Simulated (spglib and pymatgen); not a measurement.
Space group C2/m (No. 12); a = 10.5956 Å, b = 7.4455 Å, c = 5.0266 Å, α = γ = 90.00°, β = 101.39°

| atom | site | symmetry | x | y | z |
|---|---|---|---|---|---|
| Zn | 2a | 2/m | 0.0000 | 0.0000 | 0.0000 |
| Zn | 4i | m | 0.3866 | 0.0000 | 0.0663 |
| Zn | 4i | m | 0.2218 | 0.0000 | 0.3705 |
| Zn | 8j | 1 | 0.0766 | 0.2946 | 0.3183 |
| Zn | 8j | 1 | 0.3236 | 0.3201 | 0.2010 |
| Co | 2c | 2/m | 0.5000 | 0.5000 | 0.5000 |

**Question.** Describe the stacking of atomic layers parallel to (010) and the surface mesh of an ideal cut.

**Answer.** Surface mesh 5.027 Å × 10.596 Å, angle 101.4°, area 52.21 Å². The stacking repeats (up to a lateral shift) every 3.723 Å. Layers (atoms within 0.1 Å grouped), per mesh:

```json
[
 {"layer": "1", "height (Å)": "0.00", "atoms": "Co Zn5", "gap to next (Å)": "1.34"},
 {"layer": "2", "height (Å)": "1.34", "atoms": "Zn2", "gap to next (Å)": "0.19"},
 {"layer": "3", "height (Å)": "1.53", "atoms": "Zn2", "gap to next (Å)": "0.66"},
 {"layer": "4", "height (Å)": "2.19", "atoms": "Zn2", "gap to next (Å)": "0.19"},
 {"layer": "5", "height (Å)": "2.38", "atoms": "Zn2", "gap to next (Å)": "1.34"}
]
```

Structure: Materials Project mp-30568, relaxed with DFT. Analysis: spglib and pymatgen, 0.01 Å.
